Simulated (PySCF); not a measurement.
C2H2BFO2, SMILES O=C1COB1F. Heavy atoms are numbered as in [O:1]=[C:2]1[CH2:3][O:4][B:5]1[F:6]. Hydrogens are named by the atom that carries them.

Geometry: B3LYP-D3(BJ)/def2-SVP. The structure was generated by enumeration, and PubChem lists no compound with its InChIKey, so it may never have been made.

The numbers are results of PBE/def2-TZVP (PySCF), not measurements.

ESP charges are fitted to the potential on shells at 1.4 to 2.0 van der Waals radii. Atomic charges (e), one atom of each kind:

```csv
atom,ESP fit,Mulliken,Löwdin,IAO
O1,-0.39,-0.18,0.20,-0.31
C2,0.33,0.00,…,0.23
C3 (CH2),-0.07,-0.01,-0.18,-0.13
O4,-0.31,-0.22,…,-0.39
B5,0.44,0.34,-0.82,0.52
F6,-0.21,-0.19,…,-0.26
H on C3,0.11,0.12,0.13,0.17
```

Q: What belongs in the gaps? (Estimate from the structure and the level; the computed values follow.)

A: 
- C2, Löwdin: -0.25
- O4, Löwdin: 0.39
- F6, Löwdin: 0.39

Computed Mayer and Wiberg (Löwdin basis) orders of the bonds:
| bond | Mayer | Wiberg |
|---|---|---|
| O1–C2 | 2.14 | 2.77 |
| C2–C3 | 0.89 | 1.11 |
| C3–O4 | 0.97 | 1.25 |
| C2–B5 | 0.94 | 1.03 |
| O4–B5 | 1.34 | 1.85 |
| B5–F6 | 1.25 | 2.16 |
